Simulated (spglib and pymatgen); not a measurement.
Space group R-3, hexagonal axes (No. 148); a = b = 5.139 Å, c = 13.974 Å, α = β = 90.00°, γ = 120.00°

```json
[
 {"atom": "Mg", "site": "3b", "symmetry": "-3.", "x": "0.0000", "y": "0.0000", "z": "0.5000"},
 {"atom": "W", "site": "3a", "symmetry": "-3.", "x": "0.0000", "y": "0.0000", "z": "0.0000"},
 {"atom": "F", "site": "18f", "symmetry": "1", "x": "0.3863", "y": "0.0032", "z": "0.2486"}
]
```

Problem. What layers does a cut along (100) meet, and what is the surface unit cell?

Solution. Surface mesh 5.139 Å × 13.974 Å, angle 90.0°, area 71.82 Å². The stacking repeats (up to a lateral shift) every 1.484 Å. Layers (atoms within 0.1 Å grouped), per mesh:

```json
[
 {"layer": "1", "height (Å)": "0.01", "atoms": "F2", "formal charge": "-2", "gap to next (Å)": "0.23"},
 {"layer": "2", "height (Å)": "0.24", "atoms": "F2 Mg W", "formal charge": "+4", "gap to next (Å)": "0.23"},
 {"layer": "3", "height (Å)": "0.46", "atoms": "F2", "formal charge": "-2", "gap to next (Å)": "1.03"}
]
```

With formal charges Mg +2, W +4, F -1: the layers are charged, but a repeat unit that starts at layer 1 has no dipole, Tasker type II (non-polar for that cut).

Structure: Materials Project mp-1407403, relaxed with DFT. Analysis: spglib and pymatgen, 0.01 Å.
